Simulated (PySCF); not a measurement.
A run for PySCF: R-HF/STO-3G on C5H12 (SMILES CCC(C)C), a point of a torsion scan.

```python
from pyscf import gto, scf, dft, mp
from pyscf.data.elements import chemcore

mol = gto.M(
    atom='''
    C     1.67015104    0.80352898    0.09774406
    C     0.70115582    0.22119544    1.12175240
    C    -0.60995419   -0.35716924    0.54488876
    C    -0.52157388   -1.87883204    0.42648389
    C    -1.02945626    0.26275121   -0.78454119
    H     2.57722629    1.13257531    0.60126845
    H     1.94982404    0.05862408   -0.64400449
    H     1.23849156    1.65900760   -0.41302777
    H     0.45182716    1.01788527    1.82785072
    H     1.20954962   -0.56090921    1.68775698
    H    -1.40496295   -0.14068006    1.26969322
    H     0.28332120   -2.16285545   -0.24899518
    H    -1.45205169   -2.28693472    0.03751145
    H    -0.33094582   -2.32857160    1.39796936
    H    -0.31982161    0.02249006   -1.57154813
    H    -1.10796743    1.34397457   -0.69948978
    H    -2.00345293   -0.12424147   -1.07757841
    ''',
    basis='sto-3g',
    charge=0, spin=0, verbose=3, max_memory=1800)
mf = scf.RHF(mol)
mf.conv_tol = 1e-8
mf.max_cycle = 100
mf.kernel()
if not mf.converged:
    mf = mf.newton().run(mf.mo_coeff, mf.mo_occ)
```

Output:

```
converged SCF energy = -194.038511879749
```

The calculation finished and met its thresholds.

Cost: roughly 0.24 core-seconds.
